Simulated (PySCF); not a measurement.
Gas-phase reaction: B + H + HCl → BH₂Cl

Method: PySCF energies (xtb for GFN2) plus ideal-gas RRHO corrections (1 bar). † marks an energy on the PBE0/def2-TZVP geometry and frequencies; other levels use their own. CCSD(T) freezes the core. Open shells (unrestricted): B (multiplicity 2, electronic degeneracy 6), H (multiplicity 2); the rest are closed-shell singlets. GFN2 has no spin-polarisation term. Spin-orbit splitting is ignored; it lowers the true energy and changes the entropy of B. B3LYP is the form with VWN-RPA correlation. BH₂Cl: computed as isolated molecules; such fragments, hydroxides, amides, oligomers or adducts are transient or little studied in the gas. CCSD(T) isn't extrapolated to the basis-set limit; its ΔH°(298 K) is -761.1 kJ in def2-SVP and -758.0 kJ in def2-TZVPP. The harmonic model lacks anharmonicity and excited electronic states, which grow with temperature; levels with a mode under 35 cm⁻¹ are left out.

ΔH° and ΔS° at 298 K: B3LYP/def2-TZVP† -786 kJ, -221 J/K; CCSD(T)/def2-TZVPP† -758 kJ, -221 J/K; GFN2-xTB -1097 kJ, -221 J/K; HF/def2-TZVP† -655 kJ, -221 J/K; M06-2X/def2-TZVP† -795 kJ, -221 J/K.

**Question.** With the heat capacities included, give log10 K (1 bar) at 500, 600, 1600, 1800, 2000 K from B3LYP/def2-TZVP†, CCSD(T)/def2-TZVPP†, GFN2-xTB, HF/def2-TZVP†, M06-2X/def2-TZVP†.

**Answer.** 
| T (K) | B3LYP/def2-TZVP† | CCSD(T)/def2-TZVPP† | GFN2-xTB | HF/def2-TZVP† | M06-2X/def2-TZVP† |
|---|---|---|---|---|---|
| 500 | 70.4 | 67.5 | 102.9 | 56.8 | 71.3 |
| 600 | 56.6 | 54.2 | 83.7 | 45.3 | 57.4 |
| 1600 | 13.3 | 12.4 | 23.5 | 9.1 | 13.6 |
| 1800 | 10.5 | 9.6 | 19.5 | 6.7 | 10.7 |
| 2000 | 8.1 | 7.4 | 16.3 | 4.7 | 8.4 |
